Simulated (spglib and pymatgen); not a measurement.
**MnBiSe₂I in C2/m**

Space group C2/m (No. 12); a = 13.537 Å, b = 4.134 Å, c = 10.158 Å, α = 90.00°, β = 91.86°, γ = 90.00°

```json
[
 {"atom": "Mn", "site": "2b", "symmetry": "2/m", "x": "0.0000", "y": "0.5000", "z": "0.0000"},
 {"atom": "Mn", "site": "2d", "symmetry": "2/m", "x": "0.0000", "y": "0.5000", "z": "0.5000"},
 {"atom": "Bi", "site": "4i", "symmetry": "m", "x": "0.2890", "y": "0.5000", "z": "0.1890"},
 {"atom": "Se", "site": "4i", "symmetry": "m", "x": "0.4295", "y": "0.0000", "z": "0.2433"},
 {"atom": "Se", "site": "4i", "symmetry": "m", "x": "0.1346", "y": "0.0000", "z": "0.0579"},
 {"atom": "I", "site": "4i", "symmetry": "m", "x": "0.1346", "y": "0.0000", "z": "0.4295"}
]
```

Q: What layers does a cut along (010) meet, and what is the surface unit cell?

A: Surface mesh 10.158 Å × 13.537 Å, angle 91.9°, area 137.44 Å². The stacking repeats (up to a lateral shift) every 2.067 Å. Layers (atoms within 0.1 Å grouped), per mesh:

| layer | height (Å) | atoms | gap to next (Å) |
|---|---|---|---|
| 1 | 0.00 | Bi2 I2 Mn2 Se4 | 2.07 |

Structure: Materials Project mp-569109, relaxed with DFT. Worked out with spglib and pymatgen to 0.01 Å.
